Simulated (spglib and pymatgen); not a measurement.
## Rb₂TlRuF₆: a form to analyse

```
Rb2TlRuF6
1.0
    0.00000     4.66094     4.66094
    4.66094     0.00000     4.66094
    4.66094     4.66094     0.00000
Rb Tl Ru F
2 1 1 6
Direct
  0.75000   0.75000   0.75000
  0.25000   0.25000   0.25000
  0.50000   0.50000   0.50000
  0.00000   0.00000   0.00000
  0.78220   0.21780   0.21780
  0.21780   0.78220   0.78220
  0.21780   0.78220   0.21780
  0.78220   0.21780   0.78220
  0.21780   0.21780   0.78220
  0.78220   0.78220   0.21780
```

Give the reciprocal lattice vectors (with 2π) and the volume of the Brillouin zone.

rows in 1/Å:
```
-0.6740   0.6740   0.6740
 0.6740  -0.6740   0.6740
 0.6740   0.6740  -0.6740
```

Zone volume 1.225 Å⁻³.

Reduce the Γ-centred 6×6×6 Monkhorst–Pack mesh by symmetry and time reversal: how many points are left?

16 of 216.

Coordinates from mp-1113854 of the Materials Project (computed, not measured). Worked out with spglib and pymatgen to 0.01 Å.
